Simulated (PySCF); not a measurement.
C2H3O2 (SMILES O=CC=[OH+]), charge +1, singlet, geometry from GFN2-xTB; PySCF with PBE0/6-31+G*, IEF-PCM(n-hexane).

Input for PySCF:
```python
from pyscf import gto, scf, dft, solvent

mol = gto.M(
    atom='''
C    -0.043964    0.695440    0.009354
C    -0.064642   -0.829959   -0.027875
O     0.954924    1.406161    0.093627
H    -1.021525    1.204071   -0.043873
O    -1.094605   -1.417277   -0.093928
H     0.929720   -1.308035    0.012321
H     1.860891    0.999999    0.145081
''',
    basis='6-31+g*',
    charge=1,
    spin=0,
    verbose=4,
)

mf = dft.RKS(mol)
mf.xc = 'pbe0'
mf = mf.PCM()
mf.with_solvent.method = 'IEF-PCM'
mf.with_solvent.eps = 1.8819
mf.with_solvent.vdw_scale = 1.0
mf.kernel()
```

Write the output that PySCF gives for this input, abridged.


```
PySCF version 2.14.0

[INPUT] verbose = 4
[INPUT] num. atoms = 7
[INPUT] num. electrons = 30
[INPUT] charge = 1
[INPUT] spin (= nelec alpha-beta = 2S) = 0
[INPUT] symmetry False subgroup None
[INPUT] Mole.unit = angstrom
[INPUT] Symbol           X                Y                Z      unit          X                Y                Z       unit  Magmom
[INPUT]  1 C     -0.043964000000   0.695440000000   0.009354000000 AA   -0.083079919340   1.314191136068   0.017676498169 Bohr   0.0
[INPUT]  2 C     -0.064642000000  -0.829959000000  -0.027875000000 AA   -0.122155676144  -1.568395204618  -0.052676115722 Bohr   0.0
[INPUT]  3 O      0.954924000000   1.406161000000   0.093627000000 AA    1.804544829774   2.657259177045   0.176929387865 Bohr   0.0
[INPUT]  4 H     -1.021525000000   1.204071000000  -0.043873000000 AA   -1.930402479396   2.275364424531  -0.082907954263 Bohr   0.0
[INPUT]  5 O     -1.094605000000  -1.417277000000  -0.093928000000 AA   -2.068503664580  -2.678265372645  -0.177498195428 Bohr   0.0
[INPUT]  6 H      0.929720000000  -1.308035000000   0.012321000000 AA    1.756916172531  -2.471827911345   0.023283315581 Bohr   0.0
[INPUT]  7 H      1.860891000000   0.999999000000   0.145081000000 AA    3.516574337668   1.889724234839   0.274163355878 Bohr   0.0

nuclear repulsion = 110.051968881268
number of shells = 38
number of NR pGTOs = 136
number of NR cGTOs = 78
basis = 6-31+g*
ecp = {}

******** <class 'pyscf.solvent._attach_solvent.PCMRKS'> ********
method = PCMRKS
initial guess = minao
damping factor = 0
level_shift factor = 0
DIIS = <class 'pyscf.scf.diis.CDIIS'>
diis_start_cycle = 1
diis_space = 8
diis_damp = 0
SCF conv_tol = 1e-09
SCF conv_tol_grad = None
SCF max_cycles = 50
direct_scf = True
direct_scf_tol = 1e-13
XC library pyscf.dft.libxc version 7.1.2
    S. Lehtola, C. Steigemann, M. J. T. Oliveira, and M. A. L. Marques,  SoftwareX 7, 1–5 (2018)
XC functionals = pbe0
    C. Adamo and V. Barone,  J. Chem. Phys. 110, 6158 (1999)
    M. Ernzerhof and G. E. Scuseria,  J. Chem. Phys. 110, 5029 (1999)
radial grids:
    Treutler-Ahlrichs [JCP 102, 346 (1995); DOI:10.1063/1.469408] (M4) radial grids

becke partition: Becke, JCP 88, 2547 (1988); DOI:10.1063/1.454033
pruning grids: <function nwchem_prune>
grids dens level: 3
symmetrized grids: False
atomic radii adjust function: <function treutler_atomic_radii_adjust>
small_rho_cutoff = 0
******** <class 'pyscf.solvent.pcm.PCM'> (In testing) ********

WARN: PCM is an experimental feature. It is still in testing.
Features and APIs may be changed in the future.

lebedev_order = 29 (302 grids per sphere)
eps = 1.8819
frozen = False
Set gradient conv threshold to 3.16228e-05
Initial guess from minao.
tot grids = 85824
PCM E_diel = -0.000525681463552838
Solvent Energy = -0.000525681463552838
init E= -228.790486138458
  HOMO = -0.312390662386874  LUMO = -0.175510576576358  gap/eV = 3.72470
PCM E_diel = -0.0907476824220733
Solvent Energy = -0.0907476824220733
cycle= 1 E= -227.75333107268  delta_E= 1.04  |g|= 0.816  |ddm|=  2.6
  HOMO = -0.326821730068056  LUMO = -0.312337676684844  gap/eV = 0.39413
PCM E_diel = -0.0617019803206535
Solvent Energy = -0.0617019803206535
cycle= 2 E= -227.269358615651  delta_E= 0.484  |g|= 1.76  |ddm|= 2.41
  HOMO = -0.443039852129473  LUMO = -0.29000319814346  gap/eV = 4.16434
PCM E_diel = -0.069578213052467
Solvent Energy = -0.069578213052467
cycle= 3 E= -227.902974928525  delta_E= -0.634  |g|= 0.0821  |ddm|= 1.69
  HOMO = -0.427533137774634  LUMO = -0.276310944616884  gap/eV = 4.11497
PCM E_diel = -0.0686533522901823
Solvent Energy = -0.0686533522901823
cycle= 4 E= -227.902598316112  delta_E= 0.000377  |g|= 0.0961  |ddm|= 0.113
  HOMO = -0.433916014673668  LUMO = -0.276299670815484  gap/eV = 4.28896
PCM E_diel = -0.069345972244983
Solvent Energy = -0.069345972244983
cycle= 5 E= -227.904334166435  delta_E= -0.00174  |g|= 0.0125  |ddm|= 0.0704
  HOMO = -0.434986754769057  LUMO = -0.2775244456417  gap/eV = 4.28477
PCM E_diel = -0.0693024989280296
Solvent Energy = -0.0693024989280296
cycle= 6 E= -227.904360618741  delta_E= -2.65e-05  |g|= 0.00344  |ddm|= 0.00871
  HOMO = -0.434916999504825  LUMO = -0.27698926893381  gap/eV = 4.29743
PCM E_diel = -0.0693327951370874
Solvent Energy = -0.0693327951370874
cycle= 7 E= -227.904363208977  delta_E= -2.59e-06  |g|= 0.00106  |ddm|= 0.00353
  HOMO = -0.434968352692025  LUMO = -0.277012549653065  gap/eV = 4.29820
PCM E_diel = -0.0693441025811608
Solvent Energy = -0.0693441025811608
cycle= 8 E= -227.904363427544  delta_E= -2.19e-07  |g|= 0.000199  |ddm|= 0.00121
  HOMO = -0.435008618479954  LUMO = -0.277026037784603  gap/eV = 4.29892
PCM E_diel = -0.0693454533674268
Solvent Energy = -0.0693454533674268
cycle= 9 E= -227.90436343788  delta_E= -1.03e-08  |g|= 3.54e-05  |ddm|= 0.000275
  HOMO = -0.435006826509177  LUMO = -0.27702371371831  gap/eV = 4.29894
PCM E_diel = -0.0693456609553203
Solvent Energy = -0.0693456609553203
cycle= 10 E= -227.904363438517  delta_E= -6.37e-10  |g|= 6.71e-06  |ddm|= 7.56e-05
  HOMO = -0.435006805177506  LUMO = -0.277023909433548  gap/eV = 4.29893
PCM E_diel = -0.0693456280278521
Solvent Energy = -0.0693456280278521
Extra cycle  E= -227.904363438589  delta_E= -7.25e-11  |g|= 4.6e-06  |ddm|= 2.91e-05
converged SCF energy = -227.904363438589
```
